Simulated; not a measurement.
**Whose spectrum is this?**

Method: PBE, independent particles, without spin-orbit coupling, line width 0.15 eV (Gaussian); metals get a typed carrier damping. The response is along the first axis of the cell.

```tsv
E (eV)	Im ε
0.00	0.00
0.25	0.00
0.50	0.00
0.75	0.00
1.00	0.00
1.25	0.00
1.50	0.00
1.75	0.00
2.00	0.00
2.25	0.00
2.50	0.00
2.75	0.00
3.00	0.00
3.25	0.00
3.50	0.03
3.75	0.51
4.00	1.35
4.25	3.54
4.50	4.89
4.75	2.83
5.00	1.68
5.25	1.04
5.50	0.29
5.75	0.15
6.00	0.20
6.25	0.33
6.50	0.57
6.75	0.63
7.00	0.56
7.25	0.39
7.50	0.41
7.75	0.43
8.00	0.63
8.25	0.88
8.50	0.99
8.75	0.61
9.00	0.50
9.25	0.50
9.50	0.57
9.75	0.93
10.00	0.80
```

Task: To which candidate does it belong?
A. CsSiF3 (R3m)
B. Cs2HgSe2 (Pbam)
C. CsPbCl3 (Pm-3m)
D. SiNi3 (Pm-3m)

Result: A. CsSiF3 (R3m): least direct gap 3.65 eV, ε∞ = 2.58 along the first axis, strongest peak along the first axis at 4.47 eV. The others: Cs2HgSe2 (Pbam), least direct gap 2.03 eV, ε∞ = 6.39 along the first axis, strongest peak along the first axis at 4.20 eV; SiNi3 (Pm-3m), a metal, with a Drude term, main peak of the conductivity above 1 eV at 1.15 eV; CsPbCl3 (Pm-3m), least direct gap 1.93 eV, ε∞ = 4.30 along the first axis, strongest peak along the first axis at 7.99 eV.

Cells made by substitution are models, which may or may not match a known phase.

Measured cost of this study's runs, whether or not they are used above (cutoff 420 eV), on shared hosts:

| run | level | formula | atoms | k-mesh | dense mesh | hardware | wall time |
| --- | --- | --- | --- | --- | --- | --- | --- |
| cell relaxation | PBE | CsSiF3 | 5 | 5×5×5 | – | 2 threads of Arm Neoverse V1 | 49 s |
| SCF and bands | PBE | CsSiF3 | 5 | 5×5×5 | – | 2 threads of Arm Neoverse V1 | 11 s |
| SCF and optical response | PBE | CsSiF3 | 5 | 5×5×5 | 6×6×6 | 2 threads of Arm Neoverse V1 | 3.4 min |
| SCF and bands | PBE | Cs2HgSe2 | 10 | 3×3×5 | – | 4 threads of Arm Neoverse V2 | 21 s |
| SCF and optical response | PBE | Cs2HgSe2 | 10 | 3×3×5 | 4×2×6 | 4 threads of Arm Neoverse V2 | 6.1 min |
| SCF and bands | PBE, spin-polarised | SiNi3 | 4 | 6×6×6 | – | 4 threads of Intel Xeon at 2.50GHz (Skylake/Cascade Lake) | 28 s |
| SCF and optical response | PBE | SiNi3 | 4 | 8×8×8 | 10×10×10 | 4 threads of Intel Xeon at 2.50GHz (Skylake/Cascade Lake) | 2.9 min |
| SCF and bands | PBE | CsPbCl3 | 5 | 4×4×4 | – | 4 threads of Arm Neoverse V1 | 3.2 s |
| SCF and optical response | PBE | CsPbCl3 | 5 | 4×4×4 | 4×4×4 | 4 threads of Arm Neoverse V1 | 18 s |

[Logs are printed without paths, hosts, clocks, repeated set-up lines and the standing remarks that a program may print on its own settings, such as how far it seeks lower states.]
